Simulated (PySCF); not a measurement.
Gas-phase reaction: BaOH + OH = Ba(OH)2

Method: PySCF energies plus ideal-gas RRHO corrections (1 bar). 'Table' is the NASA 1993 thermochemical table (part measured, part estimated). † marks an energy on the PBE0/def2-TZVP geometry and frequencies; other levels use their own. CCSD(T) freezes the core. Open shells (unrestricted): BaOH (multiplicity 2), OH (multiplicity 2, electronic degeneracy 4); the rest are closed-shell singlets. Spin-orbit splitting is ignored; it lowers the true energy and changes the entropy of OH. Ba: scalar-relativistic def2 core potential, no spin-orbit coupling. CCSD(T) isn't extrapolated to the basis-set limit; its ΔH°(298 K) is -376.9 kJ in def2-SVP and -413.4 kJ in def2-TZVPP. The harmonic model lacks anharmonicity and excited electronic states, which grow with temperature; levels with a mode under 35 cm⁻¹ are left out. Soft modes under 120 cm⁻¹ make the harmonic entropy rough for Ba(OH)2. The table's entry may be an old estimate for BaOH, OH, Ba(OH)2 (not checked at source).

```json
[
 {"level": "table", "ΔH°(298 K), kJ": "-439.5", "minus table": "-", "ΔG°(800 K), kJ": "-343.3"},
 {"level": "CCSD(T)/def2-SVP†", "ΔH°(298 K), kJ": "-376.9", "minus table": "62.6", "ΔG°(800 K), kJ": "-276.2"},
 {"level": "M06-2X/def2-TZVP†", "ΔH°(298 K), kJ": "-425.4", "minus table": "14.1", "ΔG°(800 K), kJ": "-324.7"},
 {"level": "PBE0/def2-SVP†", "ΔH°(298 K), kJ": "-405.1", "minus table": "34.4", "ΔG°(800 K), kJ": "-304.4"},
 {"level": "PBE0/def2-TZVP", "ΔH°(298 K), kJ": "-413.1", "minus table": "26.4", "ΔG°(800 K), kJ": "-312.4"},
 {"level": "r2SCAN/def2-TZVP†", "ΔH°(298 K), kJ": "-423.4", "minus table": "16.1", "ΔG°(800 K), kJ": "-322.7"},
 {"level": "LDA/def2-TZVP†", "ΔH°(298 K), kJ": "-489.3", "minus table": "-49.8", "ΔG°(800 K), kJ": "-388.5"}
]
```
